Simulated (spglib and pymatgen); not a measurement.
## NdCuSi in P6₃/mmc

Space group P6₃/mmc (No. 194); a = 4.177 Å, b = 4.177 Å, c = 8.040 Å, α = 90.00°, β = 90.00°, γ = 120.00°

```
atom  site  symmetry       x       y       z
----  ----  --------  ------  ------  ------
Nd      2a      -3m.  0.0000  0.0000  0.0000
Si      2d      -6m2  0.6667  0.3333  0.2500
Cu      2c      -6m2  0.3333  0.6667  0.2500
```

### Question
Describe the stacking of atomic layers parallel to (101) and the surface mesh of an ideal cut.

### Answer
Surface mesh 4.177 Å × 9.061 Å, angle 103.3°, area 36.83 Å². The stacking repeats (up to a lateral shift) every 3.299 Å. Layers (atoms within 0.1 Å grouped), per mesh:

| layer | height (Å) | atoms | gap to next (Å) |
|---|---|---|---|
| 1 | 0.00 | Cu | 0.27 |
| 2 | 0.27 | Nd | 0.27 |
| 3 | 0.55 | Cu | 1.10 |
| 4 | 1.65 | Si | 0.27 |
| 5 | 1.92 | Nd | 0.27 |
| 6 | 2.20 | Si | 1.10 |

Structure: Materials Project mp-8120, relaxed with DFT. By spglib and pymatgen, symprec 0.01 Å.
